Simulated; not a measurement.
The structure below was handed to an optimiser as a first guess. Al(Me)2(NH3) (intended: bonds 2 Al–C, 1 Al–N, 6 C–H, 3 H–N), positions of Al1 and C2 exchanged.

```xyz
13

Al     1.3644     1.0063    -0.8644
C      0.6505     0.1442     0.8455
H      2.2596     0.4975    -1.2402
H      1.6661     2.0434    -0.6906
H      0.6587     1.0418    -1.7042
C     -1.2864     0.5489     1.3480
H     -1.9102    -0.3373     1.5151
H     -1.8113     1.1616     0.6031
H     -1.3299     1.1229     2.2791
N      0.0287    -1.6211    -0.3527
H     -0.6560    -1.2229    -0.9888
H     -0.4165    -2.3756     0.1583
H      0.7822    -2.0098    -0.9082
```
Charge 0, spin multiplicity 2.

The numbers are results of PBE0/def2-TZVP, unrestricted, not measurements.

After 27 energy evaluations the energy has fallen by 340.8 kcal/mol and it rearranges. Against the start: Newly counted as bonds: C2–C6 (2.04 → 1.48 Å), C2–N10 (2.22 → 1.49 Å). The end point (Cs): minimum.

Final geometry:
```xyz
13

Al     1.3100     1.0902    -0.8528
C     -0.1644     0.1108     0.1434
H      1.8443    -0.3670    -1.4993
H      2.3750     1.7329     0.1664
H      0.7059     2.0702    -1.9754
C     -1.2914     0.3682     1.0692
H     -1.1792    -0.1586     2.0303
H     -2.2625     0.0561     0.6529
H     -1.3623     1.4329     1.2910
N     -0.0424    -1.3388    -0.1801
H     -0.8654    -1.7215    -0.6536
H      0.1430    -1.9246     0.6388
H      0.7892    -1.3508    -0.8308
```

Another start of this set ends 69.7 kcal/mol lower at this level (the intended structure, bonds 2 Al–C, 1 Al–N, 6 C–H, 3 H–N; Cs). At the end point <S²> = 0.76. Bonds are judged by distance (1.2 times the sum of covalent radii, 1.32 for bridging hydrogen, 1.5 where pieces are held stiffly; atoms across a flat four-ring of two O, N, S or halogen bridges, and doubly bridged s-block atoms, are not joined).
